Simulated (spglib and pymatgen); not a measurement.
Space group P6₃/mmc (No. 194); a = b = 8.512 Å, c = 8.604 Å, α = β = 90.00°, γ = 120.00°

| atom | site | symmetry | x | y | z |
|---|---|---|---|---|---|
| Zr | 6h | mm2 | 0.0943 | 0.5471 | 0.2500 |
| Zr | 12k | .m. | 0.4046 | 0.2023 | 0.0604 |
| Re | 6h | mm2 | 0.1075 | 0.2150 | 0.2500 |
| Re | 2a | -3m. | 0.0000 | 0.0000 | 0.0000 |
| O | 6g | .2/m. | 0.5000 | 0.5000 | 0.5000 |

How many optical modes are there at Γ, of which symmetry, and which show in IR and Raman spectra?

Point group 6/mmm, 32 atoms in the primitive cell, 96 modes. Γ = 4A1g + 3A2g + 4B1g + B2g + 5E1g + 7E2g + 2A1u + 7A2u + 4B1u + 7B2u + 11E1u + 9E2u. Acoustic: A2u + E1u. IR active: 6A2u + 10E1u. Raman active: 4A1g + 5E1g + 7E2g. Silent: 3A2g + 4B1g + B2g + 2A1u + 4B1u + 7B2u + 9E2u. (Labels as in phonopy's character tables, standard setting.)

Coordinates from mp-1207437 of the Materials Project (computed, not measured). Analysis: spglib and pymatgen, 0.01 Å.
